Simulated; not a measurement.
A run for the program: R-wB97X-V/def2-TZVPPD on CH3F (SMILES CF) with ghost functions, monomers drawn apart or pushed together. Files ending in .json are basis or fitting sets from the Basis Set Exchange.

Input for the program:
```yaml
crystal:
  periodic: [false, false, false]
  atoms:
    - {symbol: C, position_ang: [-0.25080845, -0.17472603, 4.30721387]}
    - {symbol: F, position_ang: [0.83770205, 0.37408963, 3.63271623]}
    - {symbol: H, position_ang: [-0.93712540, -0.59422035, 3.57173832]}
    - {symbol: H, position_ang: [0.11245845, -0.95477955, 4.97700207]}
    - {symbol: H, position_ang: [-0.74058836, 0.61505512, 4.87767407]}
basis:
  gaussian:
    orbitals: def2-TZVPPD.json
    ghost_atoms:
      - {symbol: P, position_ang: [0.10379918, -0.20556272, 0.89615471]}
      - {symbol: H, position_ang: [0.19238662, -0.25240307, -0.51976337]}
      - {symbol: H, position_ang: [0.45155433, 1.16545593, 0.96856178]}
      - {symbol: H, position_ang: [1.43428912, -0.65060152, 1.09010239]}
hamiltonian:
  xc: {name: wB97X-V}
scf: {lower_state_search: off}
```

It printed:

```
WARN dft: RAYON_NUM_THREADS=1 ignored (pool sized by the plan → 1); use --threads N
Functional definition: wB97X-V
these checks for a lower state are left out or cut short: stability, starts, cluster_reference, orbital_swaps, neighbouring_geometries, increment
integrals: 0.16 GiB planned
1015 factors; their error is unknown
integrals: 0.19 GiB planned
315 factors; integrals over basis functions are off by at most 3.6e-5 eV
mean field: 1.31 GiB planned
mean field evaluation 1: about -3801.9826 eV, gradient 2.4e1 eV
mean field evaluation 2: about -3802.4113 eV, gradient 2.1e1 eV
mean field evaluation 4: about -3802.9713 eV, gradient 9.3e-1 eV
mean field evaluation 8: about -3802.9688 eV, gradient 4.4e-1 eV
mean field evaluation 16: about -3802.9690 eV, gradient 3.1e-6 eV
mean field -3802.96895699 eV, -139.7565314246 hartree, gradient 3.1e-6 eV, S^2 0.000000; 0 other end points of the search recorded, 0 dependent functions left out
reference -3802.96895519 eV, -139.7565313583 hartree; 9, 9 occupied and 218, 218 virtual orbitals, 1015 factors
Total energy: -3802.96895519 eV, -139.7565313583 hartree
Checks for a lower state left out: stability, starts, cluster_reference, orbital_swaps, neighbouring_geometries, increment
```

The run converged.

Cost: very roughly 5 core-seconds.
